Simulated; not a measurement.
C₂HF₄ (SMILES F[C](F)C(F)F), doublet, geometry from GFN2-xTB; the program with PBE0/pcseg-1.

Here is a job for the program.
Input for the program:
```yaml
crystal:
  periodic: [false, false, false]
  atoms:
    - {symbol: F, position_ang: [1.26069219, -1.28791003, -0.57139161]}
    - {symbol: C, position_ang: [0.71365251, -0.11696137, -0.25645719]}
    - {symbol: F, position_ang: [1.41803880, 0.50283064, 0.67697664]}
    - {symbol: C, position_ang: [-0.78105306, -0.04547881, -0.23700828]}
    - {symbol: F, position_ang: [-1.28149873, -0.15724681, 1.02186954]}
    - {symbol: F, position_ang: [-1.21787451, 1.14470405, -0.70291554]}
    - {symbol: H, position_ang: [-1.20981635, -0.84675939, -0.86005854]}
basis:
  gaussian:
    orbitals: pcseg-1.json
hamiltonian:
  xc: pbe0
magnetization: {spin_polarized: true, initial_magnetization: 1}
```
The basis file holds pcseg-1 in the JSON format of the Basis Set Exchange.

It wrote (shortened):

```
Functional definition: PBE0
875 factors; integrals over basis functions are off by at most 1.2e-3 eV
mean field evaluation 1: about -12938.1861 eV, gradient 2.4e1 eV
mean field evaluation 2: about -12937.3871 eV, gradient 3.0e1 eV
mean field evaluation 4: about -12939.8839 eV, gradient 9.3e-1 eV
mean field evaluation 8: about -12940.1389 eV, gradient 2.1e-1 eV
mean field evaluation 16: about -12940.1391 eV, gradient 3.9e-4 eV
mean field -12940.13909322 eV, -475.5413405346 hartree, gradient 6.8e-5 eV, S^2 0.753133; 0 other end points of the search recorded, 0 dependent functions left out
reference -12940.13910891 eV, -475.5413411111 hartree; 25, 24 occupied and 64, 65 virtual orbitals, 875 factors
Total energy: -12940.13910891 eV, -475.5413411111 hartree
```
